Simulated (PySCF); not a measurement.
Gas-phase reaction: 6 SiBr₂ + CF₃ → 3 SiBr₄ + Si₂C + SiF₃

Computed with PySCF and rigid-rotor harmonic-oscillator thermochemistry at 1 bar. Table values come from the NASA 1993 polynomials. After a fit of one offset per element over all species, the range-separated, M06-2X, PBE0/def2-QZVP and CCSD(T)/def2-TZVPP enthalpies, where run, lie to one side of the table for SiF₃ (+99 kJ/mol): a fault of the table's entry, another state or a shared error of the levels is possible; this was not checked at source. S°(298 K) at PBE0/def2-TZVP differs from the NASA 1993 table for Si₂C (+23 J/mol/K); whether the harmonic model or the table's entry is off was not settled. † marks an energy on the PBE0/def2-TZVP geometry and frequencies; other levels use their own. CCSD(T) freezes the core. 6-31G* has spherical d functions here. Open shells (unrestricted): CF₃ (multiplicity 2), SiF₃ (multiplicity 2); the rest are closed-shell singlets. B3LYP is the form with VWN-RPA correlation. Br: all electrons, no relativistic terms. CCSD(T) isn't extrapolated to the basis-set limit. The harmonic model lacks anharmonicity and excited electronic states, which grow with temperature; levels with a mode under 35 cm⁻¹ are left out. Soft modes under 120 cm⁻¹ make the harmonic entropy rough for SiBr₄. The table's entry may be an old estimate for SiBr₂, CF₃, SiBr₄, Si₂C, SiF₃ (not checked at source). Warning, large T1 diagnostic: Si₂C (CCSD(T)/def2-SVP†). Warning, point group unlike the PBE0 one: Si₂C (B3LYP/6-31G*).

log10 K (1 bar standard state):

| T (K) | table | B3LYP/6-31G* | B3LYP/def2-TZVP† | CCSD(T)/def2-SVP† |
|---|---|---|---|---|
| 500 | 83.3 | 45.9 | 55.5 | 56.3 |
| 1200 | 22.5 | 7.3 | 11.6 | 11.9 |
| 1400 | 16.4 | 3.5 | 7.2 | 7.5 |
| 1600 | 11.9 | 0.7 | 3.9 | 4.2 |
| 2000 | 5.6 | -3.2 | -0.6 | -0.4 |
Ten kJ in ΔG° is worth 1.04 decades in K at 500 K and 0.26 at 2000 K.
